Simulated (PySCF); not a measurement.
These are PBE-D3(BJ)/def2-TZVP // TPSSh-D3(BJ)/def2-TZVP (PySCF) values and carry that method's errors. Isolated molecules, 0 K electronic values unless said otherwise. One relaxed conformer stands for a flexible species; it need not be the lowest. Excitations are Tamm–Dancoff values on a coarser integration grid. The basis has no diffuse functions, so Rydberg states are missing or too high.

Reference species (SMILES): `C=[OH+]` (charge +1, multiplicity 1).

The S1 oscillator strength is 0.001. The S1 excitation (TDA) comes out as 5.84 eV, the HOMO–LUMO gap is 5.49 eV and the T1 excitation (TDA) is 4.99 eV.

After one change: the S1 oscillator strength is nearly the same; the S1 excitation (TDA) drops by 4.37 eV; the HOMO–LUMO gap falls by 4.27 eV; the T1 excitation (TDA) decreases by 4.12 eV.

**Question.** Which change was made? The new species is one of these.
A. `[H]/[O+]=[CH]\[AlH2]`
B. `[H]/[O+]=[CH]\[GeH3]`
C. `[H]/[O+]=C\C1CC1` (O–C–C–C torsion 149°)
D. `[H]/[O+]=C\C=O` (O–C–C–O torsion 180°)

**Answer.** D, `[H]/[O+]=C\C=O` (O–C–C–O torsion 180°)
